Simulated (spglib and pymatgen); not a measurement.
```
CELL_PARAMETERS angstrom
      2.80097     1.61714     4.12501
     -2.80097     1.61714     4.12501
      0.00000    -3.23428     4.12501
ATOMIC_POSITIONS crystal
  Be 0.50000 0.50000 0.50000
  B  0.67950 0.19671 0.19671
  B  0.32050 0.80329 0.80329
  B  0.19671 0.67950 0.19671
  B  0.80329 0.32050 0.80329
  B  0.19671 0.19671 0.67950
  B  0.80329 0.80329 0.32050
  B  0.33268 0.00265 0.00265
  B  0.66732 0.99735 0.99735
  B  0.00265 0.33268 0.00265
  B  0.99735 0.66732 0.99735
  B  0.00265 0.00265 0.33268
  B  0.99735 0.99735 0.66732
  C  0.63482 0.63482 0.63482
  C  0.36518 0.36518 0.36518
```

Give it as an XYZ file.


```xyz
15
Lattice="2.8010 1.6171 4.1250 -2.8010 1.6171 4.1250 0.0000 -3.2343 4.1250" Properties=species:S:1:pos:R:3 pbc="T T T"
Be     0.0000     0.0000     6.1875
B      1.3523     0.7807     4.4258
B     -1.3523    -0.7807     7.9492
B     -1.3523     0.7807     4.4258
B      1.3523    -0.7807     7.9492
B      0.0000    -1.5615     4.4258
B      0.0000     1.5615     7.9492
B      0.9244     0.5337     1.3942
B     -0.9244    -0.5337    10.9808
B     -0.9244     0.5337     1.3942
B      0.9244    -0.5337    10.9808
B      0.0000    -1.0674     1.3942
B      0.0000     1.0674    10.9808
C      0.0000     0.0000     7.8559
C      0.0000     0.0000     4.5191
```

Structure: Materials Project mp-1104026, relaxed with DFT. Worked out with spglib and pymatgen to 0.01 Å.
